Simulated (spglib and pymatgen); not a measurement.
Space group Fm-3m (No. 225); a = 10.6021 Å, b = 10.6021 Å, c = 10.6021 Å, α = 90.00°, β = 90.00°, γ = 90.00°

```json
[
 {"atom": "Cs", "site": "8c", "symmetry": "-43m", "x": "0.2500", "y": "0.2500", "z": "0.2500"},
 {"atom": "Li", "site": "4b", "symmetry": "m-3m", "x": "0.5000", "y": "0.5000", "z": "0.5000"},
 {"atom": "Tl", "site": "4a", "symmetry": "m-3m", "x": "0.0000", "y": "0.0000", "z": "0.0000"},
 {"atom": "Cl", "site": "24e", "symmetry": "4m.m", "x": "0.0000", "y": "0.0000", "z": "0.2491"}
]
```

Do the factor-group analysis of the Γ-point phonons.

Point group m-3m, 10 atoms in the primitive cell, 30 modes. Γ = A1g + Eg + T1g + 2T2g + 5T1u + T2u. Acoustic: T1u. IR active: 4T1u. Raman active: A1g + Eg + 2T2g. Silent: T1g + T2u. (Labels as in phonopy's character tables, standard setting.)

State what symmetry allows for the dielectric, piezoelectric and elastic tensors.


```
Property                                                                               Result
------------------------  -------------------------------------------------------------------
Point group                                                                              m-3m
Centre of inversion                                                                       yes
Chiral (Sohncke) group                                                                     no
Spontaneous polarisation                                                            forbidden
Dielectric tensor                                       1 independent; non-zero ε11, ε22, ε33
Piezoelectric tensor                                                                 all zero
Elastic tensor            3 independent; non-zero C11, C12, C13, C22, C23, C33, C44, C55, C66
```

(Cartesian frame: a along x, b in the xy plane; Voigt indices.)

The structure is the DFT-relaxed one (GGA, GGA+U or r2SCAN) of Materials Project entry mp-1112999. Analysis: spglib and pymatgen, 0.01 Å.
